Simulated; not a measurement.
# A thicker film of PbZrO3 (001), PbO faces from two thinner ones

In a field along its normal an insulating film takes a dipole p. Written as a length, p/(ε₀AE), it should grow by 1 − 1/ε for each ångström added.

Set-up. Plane waves with PAW datasets (the program's set soft_2), r2SCAN; perovskite films relaxed at a bulk in-plane lattice constant near the measured one, then held in weak fields of both signs with a dipole correction (A is the cell's area, E the outer field).

| run | distance between the outer atoms (Å) | p/(ε₀AE) (Å) |
| --- | --- | --- |
| 2 units | 8.303 | 9.060 |
| 3 units | 12.470 | 12.501 |
| 5 units | 20.793 | ? |

Q: Estimate the withheld value from the rows shown.

Two rows fix a line: slope = (12.501 − 9.060) / (12.470 − 8.303) = 0.8258, intercept 2.2033. That slope means ε = 1/(1 − 0.8258) = 5.74. At 20.793 it gives 0.8258 × 20.793 + 2.2033 = 19.374 Å, beyond the rows fitted. Rounding of the rows alone allows about ±0.005 Å there; two rows can't show whether the line holds.

The run itself gives 19.456 Å: a miss of +0.082 Å, or 0.4 % of the value. The length is met to within 1 %, though ε is more sensitive than the length: the two thickest films give ε = 6.08.

Caveats: This is the electronic response alone. A unit is one step of the cut along the normal (a plane, a pair of planes or a cell), and the layers relax along it, away from their bulk spacing where the functional's lattice constant differs from the one held.

Measured cost of this study's runs, whether or not they are used above (r2SCAN, k-mesh 6×6×1, cutoff 500 eV), all on 4 threads of Arm Neoverse N1, shared host:

| run | formula | atoms | runs | wall time |
| --- | --- | --- | --- | --- |
| relaxation of atoms | Zr2Pb3O7 | 12 | 3 | 3.5 to 3.8 min each |
| SCF | Zr2Pb3O7 | 12 | 2 | 47 s each |
| relaxation of atoms | Zr3Pb4O10 | 17 | 1 | 6.9 min |
| SCF | Zr3Pb4O10 | 17 | 2 | 76 to 77 s each |
| relaxation of atoms and DOS | Zr5Pb6O16 | 27 | 1 | 17 min |
| SCF | Zr5Pb6O16 | 27 | 2 | 2.7 min each |
| relaxation of atoms | Zr5Pb6O16 | 27 | 2 | 12 min each |
